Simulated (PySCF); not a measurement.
Gas-phase reaction: CH₃OH + C₂H₂ (acetylene) + HCHO (formaldehyde) ⇌ 2 CH₃CHO (ethanal)

Method: PySCF energies plus ideal-gas RRHO corrections (1 bar). The comparison is the NASA 1993 polynomial table, which mixes measured and estimated data. † marks an energy on the PBE0/def2-TZVP geometry and frequencies; other levels use their own. 6-31G* has spherical d functions here. All species are closed-shell singlets. B3LYP is the form with VWN-RPA correlation.

Levels: a) PBE0/def2-QZVP†; b) LDA/def2-TZVP†; c) ωB97M-V/def2-TZVP†; d) BLYP/def2-TZVP†; e) B3LYP/6-31G*.

Question: Order the levels by the distance of their ΔH°(298 K) from the table for this reaction, closest first.

Answer: d (+2 kJ), c (-17 kJ), a (-31 kJ), e (-53 kJ), b (-72 kJ)

The table gives -251 kJ. The order holds for this reaction alone, and for the 1993 entries, some of which have been revised since.
